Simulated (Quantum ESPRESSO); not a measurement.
# Habitual settings against a tight run: LiRh (P1, 2 atoms in the cell)

Self-consistent single point.

```xyz
2
Lattice="2.6523 0.0000 0.0000 -1.3261 2.2970 0.0000 0.0000 0.0000 4.3266" Properties=species:S:1:pos:R:3 pbc="T T T"
Li     0.0104     0.0015     2.1472
Rh     1.3158     0.7642     0.0161
```
Moments meant for the start (each program seeds them in its own way; μB, in the order of the atoms Li Rh): 0.0 1.0.

Method: PBEsol, GBRV 1.5 ultrasoft (PBESOL) pseudopotentials (plane waves; Quantum ESPRESSO).

Base settings: ecutwfc = 40 Ry; ecutrho = 320 Ry; occupations = smearing; smearing = cold; degauss = 0.019992 Ry; nspin = 2; potentials = {Li: li_pbesol_v1.4.uspp.F.UPF, Rh: rh_pbesol_v1.4.uspp.F.UPF}; K_POINTS = automatic 11 11 6 0 0 0; conv_thr = 1e-09 Ry; mixing_beta = 0.4.

Tight run (finer mesh or higher cutoff; not a proven limit): ecutwfc: 40 Ry → 56 Ry; ecutrho: 320 Ry → 448 Ry; conv_thr: 1e-09 Ry → 7.3e-11 Ry; K_POINTS: automatic 11 11 6 0 0 0 → automatic 15 15 9 0 0 0. It gave Fermi level (on the code's own zero) 11.64 eV; pressure -3.00 GPa; largest force (vector length) 0.140 eV/Å; size of the cell's spin moment 0.00 μB.

Quick runs, as changes from the base:
- A: the base itself
- B: ecutwfc: 40 Ry → 20 Ry; ecutrho: 320 Ry → 160 Ry; smearing: cold → gauss; pseudopotentials: {Li: li_pbesol_v1.4.uspp.F.UPF, Rh: rh_pbesol_v1.4.uspp.F.UPF} → {Li: li_lda_v1.4.uspp.F.UPF, Rh: rh_lda_v1.4.uspp.F.UPF}; K_POINTS: automatic 11 11 6 0 0 0 → automatic 2 2 2 0 0 0 [LDA (PZ)]
- C: ecutwfc: 40 Ry → 32 Ry; ecutrho: 320 Ry → 256 Ry; smearing: cold → gauss; degauss: 0.019992 Ry → 0.036749 Ry; conv_thr: 1e-09 Ry → 7.3e-06 Ry; K_POINTS: automatic 11 11 6 0 0 0 → automatic 2 2 2 1 1 1
- D: ecutwfc: 40 Ry → 20 Ry; ecutrho: 320 Ry → 160 Ry; smearing: cold → gauss; degauss: 0.019992 Ry → 0.0147 Ry; K_POINTS: automatic 11 11 6 0 0 0 → automatic 8 8 8 0 0 0

Energies are extrapolated to zero smearing width, which holds to low order in the width alone (under cold and Methfessel-Paxton smearing the free energy itself is taken).

Dashes: energy of B, another energy zero; time of B, C, under 30 s; pressure of C, not trusted under this conv_thr with d or f elements.

† marks runs with another functional, U, potentials or spin treatment: their distance from the tight run is not a convergence error alone.

The count of work is k-points × plane waves × bands × iterations; it is no time. Core times come from one kind of shared machine and are given to one figure; runs under 30 s give none.

The starting cell comes from a database of computed structures (which also holds hypothetical and non-ambient phases and stackings), without a prior relaxation at this level. Its atoms were displaced at random from the sites of space group no. 187. The starting moments vanished: the run ended non-magnetic. In the base run, with a pressure of about -4 GPa the cell is away from its equilibrium volume at this level.

```
run  energy less tight (meV/atom)  pressure less tight (GPa)  largest miss in a force vector (eV/Å)  size of the net moment less tight (μB/atom)  count of work / tight  core time / tight (rough)
---  ----------------------------  -------------------------  -------------------------------------  -------------------------------------------  ---------------------  -------------------------
A                            19.0                      -0.81                                  0.001                                         0.00                   0.22                        0.3
B†                              –                    -470.18                                  0.067                                         0.10                 0.0024                          –
C                            62.0                          –                                  0.015                                         0.05                 0.0034                          –
D                         11137.8                    -493.23                                  0.058                                         0.00                  0.058                       0.07
```

Among the runs at the tight run's level, the energy misses run from 19.0 to 11137.8 meV/atom.

Left out of this page: 2 runs of the series outside the window shown, repeating another row's setting, or not comparable.
